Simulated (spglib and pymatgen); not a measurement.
Space group Cmmm (No. 65); a = 5.657 Å, b = 12.489 Å, c = 5.656 Å, α = 90.00°, β = 90.00°, γ = 90.00°

| atom | site | symmetry | x | y | z |
|---|---|---|---|---|---|
| Sr | 4i | m2m | 0.0000 | 0.3576 | 0.0000 |
| Sr | 4j | m2m | 0.5000 | 0.3555 | 0.5000 |
| Mn | 2c | mmm | 0.0000 | 0.5000 | 0.5000 |
| Ru | 2a | mmm | 0.0000 | 0.0000 | 0.0000 |
| O | 8o | .m. | 0.2452 | 0.0000 | 0.2452 |
| O | 4i | m2m | 0.0000 | 0.1617 | 0.0000 |
| O | 4j | m2m | 0.5000 | 0.1574 | 0.5000 |

The cell is strained by +2 % along [100]; perpendicular directions and fractional coordinates are kept.

Which space group has the crystal after this change?

Orthorhombic, point group mmm (order 8, from 8), Pearson symbol oS28. (No energy is implied.) Sites in one of the equivalent settings:

Space group Cmmm (No. 65); a = 5.770 Å, b = 12.489 Å, c = 5.656 Å, α = β = γ = 90.00°

| atom | site | symmetry | x | y | z |
|---|---|---|---|---|---|
| Sr | 4i | m2m | 0.0000 | 0.3576 | 0.0000 |
| Sr | 4j | m2m | 0.5000 | 0.3555 | 0.5000 |
| Mn | 2c | mmm | 0.0000 | 0.5000 | 0.5000 |
| Ru | 2a | mmm | 0.0000 | 0.0000 | 0.0000 |
| O | 8o | .m. | 0.2452 | 0.0000 | 0.2452 |
| O | 4i | m2m | 0.0000 | 0.1617 | 0.0000 |
| O | 4j | m2m | 0.5000 | 0.1574 | 0.5000 |

Structure: Materials Project mp-1218516, relaxed with DFT. (spglib and pymatgen; tolerance 0.01 Å.)
